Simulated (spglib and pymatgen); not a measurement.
GaPt: one structure

GaPt: cubic, a = 4.9219 Å, b = 4.9219 Å, c = 4.9219 Å, α = 90.00°, β = 90.00°, γ = 90.00°.

**Question.** Compute d for (321) and (-1 1 2) and their interplanar angle.

**Answer.** d(321) = 1.315 Å, d(-1 1 2) = 2.009 Å, angle between normals 83.7°; both lie in the zone [3 -7 5].

**Question.** Give the spacings of the planes (3 -2 1) and (323) and the angle between them.

**Answer.** d(3 -2 1) = 1.315 Å, d(323) = 1.049 Å, angle between normals 62.9°; both lie in the zone [-4 -3 6].

**Question.** Give the spacings of the planes (1 3 -1) and (1 -1 3) and the angle between them.

**Answer.** d(1 3 -1) = 1.484 Å, d(1 -1 3) = 1.484 Å, angle between normals 117.0°; both lie in the zone [2 -1 -1].

The structure is the DFT-relaxed one (GGA, GGA+U or r2SCAN) of Materials Project entry mp-1025551. By spglib and pymatgen, symprec 0.01 Å.
